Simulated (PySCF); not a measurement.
Gas-phase reaction: 3 Zn + 2 C3H6 (propylene) ⇌ 3 ZnCH3 + 3 CH

Method: PySCF energies (xtb for GFN2) plus ideal-gas RRHO corrections (1 bar). † marks an energy on the PBE0/def2-TZVP geometry and frequencies; other levels use their own. Open shells (unrestricted): ZnCH3 (multiplicity 2), CH (multiplicity 2); the rest are closed-shell singlets. GFN2 has no spin-polarisation term. Spin-orbit splitting is ignored; it lowers the true energy and changes the entropy of CH. B3LYP is the form with VWN-RPA correlation. Zn: all electrons, no relativistic terms. ZnCH3: computed as isolated molecules; such fragments, hydroxides, amides, oligomers or adducts are transient or little studied in the gas. Warning, spin contamination: CH (B3LYP/def2-TZVP†, PBE/def2-TZVP†, PBE0/def2-QZVP†).

PBE0/def2-QZVP† gives ΔH°(298 K) = 1981 kJ.

### Question
What do PBE/def2-TZVP†, GFN2-xTB, B3LYP/def2-TZVP† give?

### Answer
PBE/def2-TZVP†: 2037 kJ; GFN2-xTB: 2250 kJ; B3LYP/def2-TZVP†: 1979 kJ. For scale, ΔH°(298 K) is 1981 kJ at this level, 1983 kJ at ωB97M-V/def2-TZVP†, and runs from 1832 to 2251 kJ over the 14 levels computed.
